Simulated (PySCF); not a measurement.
Isomers of C2H2O2. Gas-phase values, no solvent. One relaxed conformer stands for each flexible species; it need not be the lowest. Strings in code marks are SMILES.

Quantity: vertical ionisation energy (energy after one electron is removed minus that of the parent at the parent's geometry), in eV.

Case: `O=C=CO`. Geometry of `O=C=CO` (neutral, multiplicity 1, Å):

```xyz
6

O      2.1550    -0.3181     0.5626
C      1.0898    -0.0628     0.1756
C     -0.1106     0.2380    -0.2793
O     -1.1779    -0.6279    -0.0602
H     -0.2300     1.1048    -0.9162
H     -1.7368    -0.2620     0.6364
```

### Question
Predict the vertical ionisation energy (energy after one electron is removed minus that of the parent at the parent's geometry) from B3LYP/6-31G* // B3LYP-D3(BJ)/def2-TZVP (PySCF).

### Answer
9.09 eV.
